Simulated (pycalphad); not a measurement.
Source of the numbers: pycalphad with the COST 507 light-alloy database (1999); pressure 1 atm. The database dates from 1999; later assessments differ in places, in temperatures and in the compounds included. Phase fractions are per mole of atoms.

**Question.** Give the equilibrium state of Al-1.15Sn-9.02Zn (at.%) at 187 °C.

**Answer.** FCC_A1, fraction 0.946, with <0.01 Sn, 5.1 Zn at.%; HCP_ZN, fraction 0.042, with 0.04 Sn, 99.42 Zn at.%; BCT_A5, fraction 0.012, with 98.8 Sn, 0.58 Zn at.%.

**Question.** Give the equilibrium state of Al-1.15Sn-9.02Zn (at.%) at 287 °C.

**Answer.** FCC_A1, fraction 0.984, with 0.01 Sn, 8.8 Zn at.%; LIQUID, fraction 0.016, with 70.7 Sn, 25.1 Zn at.%.

FCC_A1 is fcc; HCP_ZN is hcp (Zn); BCT_A5 is bct (Sn).
